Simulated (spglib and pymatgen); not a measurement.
```cif
data_Be8F20Tl4
_chemical_formula_sum 'Be8 Tl4 F20'
_space_group_name_H-M_alt 'C2/c'
_space_group_IT_number 15
_space_group_name_Hall '-C 2yc'
_cell_length_a 8.04797
_cell_length_b 4.62469
_cell_length_c 12.20578
_cell_angle_alpha 90.000
_cell_angle_beta 91.483
_cell_angle_gamma 90.000
loop_
_atom_site_label
_atom_site_type_symbol
_atom_site_symmetry_multiplicity
_atom_site_Wyckoff_symbol
_atom_site_fract_x
_atom_site_fract_y
_atom_site_fract_z
_atom_site_occupancy
Be1 Be 8 f 0.16738 0.47779 0.20310 1
Tl1 Tl 4 a 0.00000 0.00000 0.00000 1
F1 F 4 e 0.00000 0.58790 0.25000 1
F2 F 8 f 0.18929 0.15274 0.23768 1
F3 F 8 f 0.32914 0.00998 0.41959 1
```

Do the factor-group analysis of the Γ-point phonons.

Point group 2/m, 16 atoms in the primitive cell, 48 modes. Γ = 10Ag + 11Bg + 13Au + 14Bu. Acoustic: Au + 2Bu. IR active: 12Au + 12Bu. Raman active: 10Ag + 11Bg. Silent: none. (Labels as in phonopy's character tables, standard setting.)

Coordinates from mp-27187 of the Materials Project (computed, not measured). By spglib and pymatgen, symprec 0.01 Å.
